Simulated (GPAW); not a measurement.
# How 11 slabs and layers screen a field along the normal

A field along the normal induces a dipole p = αE. Dividing α by ε0 and the area gives a length. How does it compare with the thickness of the slab?

Set-up. GPAW 26.7.0, plane waves, PAW setups, PBE, a dipole layer in the vacuum; atoms fixed at places relaxed without an applied field with GPAW; α from a line through fields up to ±0.2 V/Å.

The runs side by side:

```tsv
slab	outer nuclei apart (Å)	α/(ε0 A) (Å)	difference (Å)	gap on the mesh
graphene monolayer	0.00	2.08	+2.08	no
1T-HgBr2 monolayer	3.17	4.72	+1.55	yes
1T-FeI2 monolayer	3.23	5.39	+2.16	no
2H-NbSTe monolayer	3.36	5.63	+2.27	no
1T-SbSI monolayer	3.45	5.46	+2.01	yes
In2O2 monolayer	4.49	5.55	+1.06	yes
Cl-GaAs-Cl chair monolayer	5.10	5.73	+0.63	yes
V2NCl2 MXene monolayer	5.14	6.54	+1.40	no
Hf2NOS MXene monolayer	5.20	6.58	+1.38	no
Pt(110)	11.19	14.07	+2.88	no
Ca(100)	19.37	24.35	+4.98	no
```

**Reading.** The polarisable thickness runs from 2.08 to 24.35 Å. In the 7 slabs without a gap it exceeds the distance between the outer nuclei by 1.38 to 4.98 Å; for a full screen half of that is the mean height of the two image planes over the outer atoms. In the 4 gapped layers the excess is +0.63 to +2.01 Å. A dielectric of thickness t gives t(1 − 1/ε). By hand for Ca(100): a field of 0.1 V/Å induces ε0 × 0.1 V/Å × 24.35 Å = 13.46×10⁻³ e Å per Å² of area, and a potential step of 2.44 V.

**Limits.** This is the electronic response alone; ions that move would add to it in polar layers. A slab counts as gapped where its nearest levels on the mesh lie over 0.4 eV apart, which misjudges narrow gaps and semimetals. Only 2 of the runs were spin-polarised; the others may miss a magnetic state. Spin-polarised runs started from parallel moments; another order may lie lower. Layers with unlike faces were relaxed with their cell in a fully periodic cell without the dipole layer, so their atoms felt a small spurious field. A layer with an odd electron count is metallic without spin polarisation whatever its true state.

Wall times in the study that this comes from, which may hold more runs than are used here (GPAW), on shared hosts:

| run | level | formula | atoms | k-mesh | cutoff | hardware | runs | wall time |
| --- | --- | --- | --- | --- | --- | --- | --- | --- |
| relaxation | PBE | C; Ca | 2 to 8 | 8×8 to 15×15 | 400 eV to 600 eV | 1 thread of Arm Neoverse V2 | 2 | 12 s to 59 min each |
| whole script | PBE | C; Ca | 2 to 8 | 8×8 to 15×15 | 400 eV to 500 eV | 1 thread of Arm Neoverse V2 | 16 | 6.2 s to 13 min each |
| relaxation | PBE | HgBr2 | 3 | 9×9 | 600 eV | 1 thread of Arm Neoverse N1 | 1 | 16 min |
| whole script | PBE | HgBr2 | 3 | 9×9 | 400 eV | 1 thread of Arm Neoverse N1 | 8 | 49 s to 3.1 min each |
| relaxation | PBE, spin-polarised | FeI2; V2NCl2 | 3 to 5 | 9×9 to 12×12 | 600 eV | 1 thread of Arm Neoverse V1 | 2 | 15 to 45 min each |
| whole script | PBE, spin-polarised | FeI2; V2NCl2 | 3 to 5 | 9×9 to 12×12 | 400 eV to 500 eV | 1 thread of Arm Neoverse V1 | 16 | 44 s to 2.1 h each |
| relaxation | PBE | NbTeS; InO; GaAsCl2 | 3 to 4 | 9×9 to 12×12 | 600 eV | 1 thread of Arm Neoverse V1 | 3 | 4.4 to 11 min each |
| whole script | PBE | NbTeS; InO; GaAsCl2 | 3 to 4 | 9×9 to 12×12 | 400 eV to 500 eV | 1 thread of Arm Neoverse V1 | 24 | 24 s to 4.1 min each |
| relaxation | PBE | SbSI | 3 | 9×9 | 600 eV | 1 thread of Intel Xeon Platinum 8375C at 2.90GHz (Ice Lake) | 1 | 5.8 min |
| whole script | PBE | SbSI | 3 | 9×9 | 400 eV | 1 thread of Intel Xeon Platinum 8375C at 2.90GHz (Ice Lake) | 8 | 15 to 44 s each |
| relaxation | PBE | Hf2SNO | 5 | 12×12 | 600 eV | 1 thread of AMD EPYC 9R14 (Zen 4) | 1 | 11 min |
| whole script | PBE | Hf2SNO | 5 | 12×12 | 500 eV | 1 thread of AMD EPYC 9R14 (Zen 4) | 8 | 53 s to 3 min each |
| relaxation | PBE | Pt | 9 | 8×11 | 400 eV | 1 thread of AMD EPYC 9R45 (Zen 5) | 1 | 62 min |
| whole script | PBE | Pt | 9 | 8×11 | 400 eV | 1 thread of AMD EPYC 9R45 (Zen 5) | 8 | 8.7 to 17 min each |

[Logs are printed without paths, hosts, clocks, repeated set-up lines and the standing remarks that a program may print on its own settings, such as how far it seeks lower states.]
